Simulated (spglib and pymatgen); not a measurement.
Space group Pnma (No. 62); a = 7.430 Å, b = 5.737 Å, c = 10.016 Å, α = β = γ = 90.00°

```tsv
atom	site	symmetry	x	y	z
K	4c	.m.	0.0087	0.7500	0.2971
K	4c	.m.	0.1702	0.2500	0.0877
S	4c	.m.	0.2316	0.2500	0.4192
O	8d	1	0.2995	0.0395	0.3499
O	4c	.m.	0.1983	0.7500	0.0581
O	4c	.m.	0.0335	0.2500	0.4189
```

### Question
Do the factor-group analysis of the Γ-point phonons.

### Answer
Point group mmm, 28 atoms in the primitive cell, 84 modes. Γ = 13Ag + 8B1g + 13B2g + 8B3g + 8Au + 13B1u + 8B2u + 13B3u. Acoustic: B1u + B2u + B3u. IR active: 12B1u + 7B2u + 12B3u. Raman active: 13Ag + 8B1g + 13B2g + 8B3g. Silent: 8Au. (Labels as in phonopy's character tables, standard setting.)

Coordinates from mp-4529 of the Materials Project (computed, not measured). Analysis: spglib and pymatgen, 0.01 Å.
